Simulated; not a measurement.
DFT, PBE, plane waves, the program's default PAW files: Cs3(SeO4)2, supercell, atoms displaced (from the phase in space group 12, mp-1214772) (O8Se2Cs3), 13 atoms. Basis and mesh were picked for this test and aren't claimed converged.

| Quantity | Result |
|---|---|
| cell | 6.31, 6.31, 8.21 Å; 107.7, 107.7, 60.9° |
| distance to the nearest atom | 1.54 to 3.10 Å |
| task | single point |
| k mesh | 4×4×4 |
| hamiltonian.xc | pbe |
| kind of files | paw |
| scf.occupations.method | fermi_dirac |
| scf.occupations.width | 0.05 eV |
| output.forces | true |
| binding of workers (--pin) | off |
| k-point pools (--kpoint-pools) | 1 |
| memory maximum (--max-ram) | 8GiB |
| accuracy | medium (default) |
| basis.precision | auto (default) |
| basis.xc_grid | 2 (default) |
| scf.eigensolver.kind | auto (default) |
| scf.convergence.dr2_threshold | 2.6691e-07 (default) |
| scf.lower_state_search | light (default) |
| k-points after symmetry | 36 |
| bands at the start | 67 |
| electrons | 107 |
| plane waves at Γ | 5251 |
| cutoff (eV) | 420 |
| FFT grid | 45×45×60 |
| symmetry operations | 1 |

Settings of this run: scf.mixing.algorithm = anderson, scf.mixing.preconditioner = auto, scf.mixing.ndim = 1, scf.algorithm = auto; 4 threads.

| iteration | dr2 (eV) | Hψ |
|---|---|---|
| 1 | 3.08e-1 | 10656 |
| 2 | 9.51e-2 | 4229 |
| 3 | 9.43e-2 | 4084 |
| 4 | 7.56e-2 | 4133 |
| 5 | 7.55e-2 | 5238 |
| 6 | 9.64e-2 | 4668 |
| 7 | 1.32e-1 | 4774 |
| 8 | 2.57e-1 | 5211 |
| 9 | 4.44e-1 | 5574 |
| 10 | 1.09e0 | 6124 |
| 11 | 1.74e0 | 7437 |
| 12 | 4.46e0 | 8977 |
| 13 | 7.81e0 | 10300 |
| 14 | 1.18e1 | 10654 |
| … | … | … |
| 25 | 1.88e2 | 20475 |
| 26 | 3.38e2 | 16536 |
| 27 | 2.91e2 | 19242 |
| 28 | 2.90e2 | 14448 |
| 29 | 2.83e2 | 18511 |
| 30 | 7.02e2 | 19319 |
| 31 | 2.08e2 | 17844 |
| 32 | 1.48e2 | 13309 |
| … | … | … |
| 41 | 9.66e2 | 37261 |
| 42 | 1.19e1 | 42299 |
| 43 | 3.71e-2 | 24560 |
| 44 | 6.69e-4 | 17739 |
| 45 | 2.64e-5 | 14571 |
| 46 | 3.16e-7 | 7312 |
| 47 | 6.68e-9 | 10175 |
| 48 | 6.69e-9 | 10004 |

It converged after 48 SCF iterations (all cycles of the run, searches included).

**Question.** Which change of one setting makes this cycle converge in far fewer steps?

**Answer.** This is not unique; one that fits is scf.mixing.ndim = 16 (16 SCF iterations (all cycles of the run, searches included)) or scf.mixing.ndim = not set (17 SCF iterations (all cycles of the run, searches included)), all else kept. The other changes of this size gave: scf.mixing.ndim = 4 (33). With more settings changed, the fewest of all runs of this system: scf.mixing.algorithm = auto (default), scf.mixing.ndim = not set, scf.algorithm = direct_min (7). The first change moves the result by: energy under 0.001 meV/atom, forces (largest component) 0.22 meV/Å. Counts are of single runs.

Keys are those of the program.
